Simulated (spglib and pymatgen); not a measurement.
A powder of Zr2Sb is tetragonal.

Simulated powder pattern, Fe Kα, λ = 1.93735 Å (kinematic, ideal powder, no thermal factors, no anomalous dispersion; the 18 strongest lines at most, above 1 %, up to 2θ = 90°):

```json
[
 {"2θ (°)": "28.03", "I/Imax (%)": "11"},
 {"2θ (°)": "28.07", "I/Imax (%)": "4.0"},
 {"2θ (°)": "38.72", "I/Imax (%)": "26"},
 {"2θ (°)": "41.34", "I/Imax (%)": "85"},
 {"2θ (°)": "42.67", "I/Imax (%)": "38"},
 {"2θ (°)": "45.07", "I/Imax (%)": "30"},
 {"2θ (°)": "48.51", "I/Imax (%)": "100"},
 {"2θ (°)": "55.92", "I/Imax (%)": "59"},
 {"2θ (°)": "58.01", "I/Imax (%)": "15"},
 {"2θ (°)": "71.97", "I/Imax (%)": "3.8"},
 {"2θ (°)": "72.80", "I/Imax (%)": "33"},
 {"2θ (°)": "72.88", "I/Imax (%)": "3.7"},
 {"2θ (°)": "74.54", "I/Imax (%)": "14"},
 {"2θ (°)": "83.06", "I/Imax (%)": "20"},
 {"2θ (°)": "84.83", "I/Imax (%)": "11"},
 {"2θ (°)": "84.85", "I/Imax (%)": "4.6"},
 {"2θ (°)": "87.43", "I/Imax (%)": "11"},
 {"2θ (°)": "89.98", "I/Imax (%)": "16"}
]
```

What lattice and cell parameters give these lines?

Centring I, a = b = 4.1322 Å, c = 15.9749 Å, α = β = γ = 90.00°. Lines: 28.03° (101), 28.07° (004), 38.72° (110), 41.34° (112), 42.67° (006), 45.07° (105), 48.51° (114), 55.92° (200), 58.01° (107), 71.97° (118), 72.80° (206), 72.88° (109), 74.54° (215), 83.06° (220), 84.83° (217), 84.85° (208), 87.43° (1 1 10), 89.98° (1 0 11). The structure behind the pattern has space group I4/mmm (No. 139); the lines alone need not fix it.

Coordinates from mp-31379 of the Materials Project (computed, not measured). Analysis: spglib and pymatgen, 0.01 Å.
